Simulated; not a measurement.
System: sum formula ZnNH2F, net charge 0, singlet state. 
Structure (B3LYP-D3(BJ)/def2-TZVP minimum search):
```xyz
5

Zn    -0.0012     0.0264    -0.0189
F      0.6678     1.2832    -1.0449
N     -0.5468    -1.3318     1.0593
H     -1.1867    -1.9848     0.6234
H     -0.9606    -1.0348     1.9346
```
Charge 0, spin multiplicity 1.

Quantity: atomisation energy (electronic, to ground-state atoms), in kcal/mol. Valence correlation only, unless marked. Open shells are spin-unrestricted. Spin-orbit coupling is left out. Frozen are the shells of the preceding noble gas and the d and f shells that filled before the atom's block. Non-relativistic. The coupled-cluster limit lacks core correlation, which all-electron functionals hold. CBS marks a two-point X^-3 extrapolation of the correlation energy; Hartree-Fock from the larger set. [CCSD(T)-MP2]/basis is that difference in the basis named.

```csv
level,program,atomisation energy (kcal/mol)
B3LYP-D4/def2-TZVPD,unnamed code + dftd4,?
PBE0-D4/def2-TZVP,unnamed code + dftd4,331.3
BHLYP-D3(BJ)/def2-TZVPD,unnamed code + dftd3,316.7
r2SCAN0/def2-TZVPD,unnamed code,325.5
LC-wPBE-D3(BJ)/def2-TZVPD,unnamed code + dftd3,?
wB97M-V/def2-TZVPD,unnamed code,337.1
wB97X-V/def2-TZVPD,unnamed code,?
wB97X/def2-TZVPD,unnamed code,?
B2GP-PLYP/def2-TZVPD,unnamed code,332.6
B2PLYP-D3(BJ)/def2-TZVPD,unnamed code + dftd3,334.6
RPA@PBE/def2-TZVPP,unnamed code,310.6
SCS-MP2/def2-TZVPPD,unnamed code,338.3
CCSD/6-31G*,unnamed code,303.8
CCSD/def2-SVPD,unnamed code,325.5
"RI-MP2/CBS(def2-TZVPPD,def2-QZVPPD)+[CCSD(T)-MP2]/def2-TZVPPD",unnamed code,338.5
```

**Question.** Some entries are withheld; supply them.

**Answer.** 
- B3LYP-D4/def2-TZVPD, atomisation energy (kcal/mol): 333.1
- LC-wPBE-D3(BJ)/def2-TZVPD, atomisation energy (kcal/mol): 345.5
- wB97X-V/def2-TZVPD, atomisation energy (kcal/mol): 340.6
- wB97X/def2-TZVPD, atomisation energy (kcal/mol): 335.8
